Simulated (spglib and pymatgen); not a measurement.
Total pair distribution g(r) of the ideal crystal, all pairs weighted alike, broadened by a Gaussian of σ = 0.08 Å:

```
r (Å) | g(r)
      1.8 |  0.00
      1.9 | # 0.14
      2.0 | ######### 1.42
      2.1 | #################### 3.13
      2.2 | ########## 1.52
      2.3 | #### 0.69
      2.4 | ##################### 3.31
      2.5 | ############################## 4.66
      2.6 | ############ 1.83
      2.7 | ## 0.28
      2.8 |  0.02
      2.9 |  0.00
      3.0 |  0.00
      3.1 |  0.00
      3.2 |  0.00
      3.3 |  0.00
      3.4 |  0.02
      3.5 | ## 0.38
      3.6 | ########### 1.77
      3.7 | ############# 1.97
      3.8 | ############# 2.06
      3.9 | ############### 2.33
      4.0 | ##### 0.73
      4.1 | ###### 0.91
      4.2 | ############### 2.34
      4.3 | ######## 1.31
      4.4 | # 0.16
      4.5 |  0.04
      4.6 | ### 0.48
      4.7 | ######### 1.34
      4.8 | ######### 1.47
      4.9 | ########### 1.73
      5.0 | ###### 0.86
      5.1 | # 0.11
      5.2 |  0.00
      5.3 |  0.01
      5.4 | # 0.17
      5.5 | ######## 1.21
      5.6 | ################ 2.50
      5.7 | ################### 3.00
      5.8 | ########### 1.73
      5.9 | #### 0.67
      6.0 | ### 0.53
```

Q: Which structure gives this pair distribution?
A) BeS, F-43m (No. 216), a = b = c = 4.8703 Å, α = β = γ = 90.00°
B) Be5Pt, F-43m (No. 216), a = b = c = 5.9626 Å, α = β = γ = 90.00°
C) GePt, Pnma (No. 62), a = 5.7560 Å, b = 3.7300 Å, c = 6.1116 Å, α = β = γ = 90.00°
D) PtSe2, P-3m1 (No. 164), a = b = 3.7173 Å, c = 5.8201 Å, α = β = 90.00°, γ = 120.00°

A: B, Be5Pt, F-43m (No. 216), a = b = c = 5.9626 Å, α = β = γ = 90.00°

Other candidates: GePt, DFT-relaxed, Materials Project mp-542640; PtSe2, DFT-relaxed, Materials Project mp-1115; BeS, DFT-relaxed, Materials Project mp-422.

The structure is the DFT-relaxed one (GGA, GGA+U or r2SCAN) of Materials Project entry mp-1072399. By spglib and pymatgen, symprec 0.01 Å.
